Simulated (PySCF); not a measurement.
Constitutional and geometric isomers with formula C5H4. Isolated molecules, 0 K electronic values unless said otherwise. Strings in code marks are SMILES.

Calculation: PBE-D3(BJ)/def2-TZVP // PBE0-D3(BJ)/def2-TZVP (PySCF). 

```
species      dipole moment (D)  HOMO–LUMO gap (eV)
-----------  -----------------  ------------------
`C#CC1C=C1`               1.22                   ?
`C=C=C=C=C`               0.00                3.75
`C#CC1=CC1`               0.34                3.87
`C#CC#CC`                    ?                4.72
```

Q: Complete the blanks.

A: 
- `C#CC1C=C1`, HOMO–LUMO gap (eV): 4.71
- `C#CC#CC`, dipole moment (D): 1.41
